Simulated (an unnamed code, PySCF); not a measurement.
C₄H₉O₂, charge +1, singlet, at a GFN2-xTB geometry. Base run: HF/cc-pVDZ (PySCF).

The PySCF input:
```python
from pyscf import gto, scf

mol = gto.Mole()
mol.atom = '''
    C    -2.31843446    0.28439771    1.24196440
    C    -1.45010950   -0.12525503    0.07544291
    O    -0.05452132   -0.21006140    0.51966858
    C     1.07534686   -0.01470810   -0.63901067
    C     2.36925533   -0.15519508    0.00078978
    O     0.63097104    0.15746769   -1.68995539
    H    -2.23875717   -0.42724773    2.06031546
    H    -3.35538710    0.30505176    0.91865559
    H    -2.06286145    1.28119227    1.59772560
    H    -1.70409230   -1.12088312   -0.29252617
    H    -1.51385846    0.58976437   -0.75023359
    H     0.07317367    0.40909603    1.26785919
    H     2.38272608   -0.99973253    0.68982188
    H     3.12762669   -0.29607056   -0.76999241
    H     2.62348295    0.74414236    0.56555022
'''
mol.basis = 'cc-pvdz'
mol.charge = 1
mol.verbose = 4
mol.build()

mf = scf.RHF(mol)
mf.kernel()
```

The same geometry, method and basis name were run in the unnamed code and PySCF, at each program's defaults and at the settings that a row names. The base is PySCF at its defaults. Differences at the defaults can come from grids, fitting, cores and function types together.

```csv
code and settings,ΔE vs base (mEh),basis functions,E (Eh),SCF cycles
"PySCF, defaults (exact integrals, spherical functions)",0.000,129,-306.19155,11
"unnamed code, defaults (factorised integrals, spherical functions)",0.011,129,-306.19154,-
"PySCF, density fitting with def2-universal-jkfit",0.158,129,-306.19140,11
"unnamed code, high accuracy",0.000,129,-306.19155,-
```
